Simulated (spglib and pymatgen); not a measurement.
# KEu(WO$_{4}$)$_{2}$ in C2/c

Space group C2/c (No. 15); a = 11.062 Å, b = 10.864 Å, c = 7.485 Å, α = γ = 90.00°, β = 130.29°

```json
[
 {"atom": "K", "site": "4e", "symmetry": "2", "x": "0.0000", "y": "0.7065", "z": "0.2500"},
 {"atom": "Eu", "site": "4e", "symmetry": "2", "x": "0.0000", "y": "0.2741", "z": "0.2500"},
 {"atom": "W", "site": "8f", "symmetry": "1", "x": "0.1949", "y": "0.0050", "z": "0.2151"},
 {"atom": "O", "site": "8f", "symmetry": "1", "x": "0.1331", "y": "0.4127", "z": "0.1833"},
 {"atom": "O", "site": "8f", "symmetry": "1", "x": "0.3133", "y": "0.4380", "z": "0.0575"},
 {"atom": "O", "site": "8f", "symmetry": "1", "x": "0.0198", "y": "0.1082", "z": "0.4720"},
 {"atom": "O", "site": "8f", "symmetry": "1", "x": "0.2807", "y": "0.1540", "z": "0.3678"}
]
```

**Question.** List all atoms of the conventional cell.

**Answer.** 48 atoms, in fractional coordinates:

```csv
atom,x,y,z
K,0.0000,0.2935,0.7500
K,0.0000,0.7065,0.2500
K,0.5000,0.2065,0.2500
K,0.5000,0.7935,0.7500
Eu,0.0000,0.2741,0.2500
Eu,0.0000,0.7259,0.7500
Eu,0.5000,0.2259,0.7500
Eu,0.5000,0.7741,0.2500
W,0.1949,0.0050,0.2151
W,0.1949,0.9950,0.7151
W,0.3051,0.4950,0.7849
W,0.3051,0.5050,0.2849
W,0.6949,0.4950,0.7151
W,0.6949,0.5050,0.2151
W,0.8051,0.0050,0.2849
W,0.8051,0.9950,0.7849
O,0.1331,0.4127,0.1833
O,0.1331,0.5873,0.6833
O,0.3669,0.0873,0.8167
O,0.3669,0.9127,0.3167
O,0.6331,0.0873,0.6833
O,0.6331,0.9127,0.1833
O,0.8669,0.4127,0.3167
O,0.8669,0.5873,0.8167
O,0.1867,0.0620,0.9425
O,0.1867,0.9380,0.4425
O,0.3133,0.4380,0.0575
O,0.3133,0.5620,0.5575
O,0.6867,0.4380,0.4425
O,0.6867,0.5620,0.9425
O,0.8133,0.0620,0.5575
O,0.8133,0.9380,0.0575
O,0.0198,0.1082,0.4720
O,0.0198,0.8918,0.9720
O,0.4802,0.3918,0.5280
O,0.4802,0.6082,0.0280
O,0.5198,0.3918,0.9720
O,0.5198,0.6082,0.4720
O,0.9802,0.1082,0.0280
O,0.9802,0.8918,0.5280
O,0.2193,0.3460,0.6322
O,0.2193,0.6540,0.1322
O,0.2807,0.1540,0.3678
O,0.2807,0.8460,0.8678
O,0.7193,0.1540,0.1322
O,0.7193,0.8460,0.6322
O,0.7807,0.3460,0.8678
O,0.7807,0.6540,0.3678
```

Structure: Materials Project mp-640227, relaxed with DFT. By spglib and pymatgen, symprec 0.01 Å.
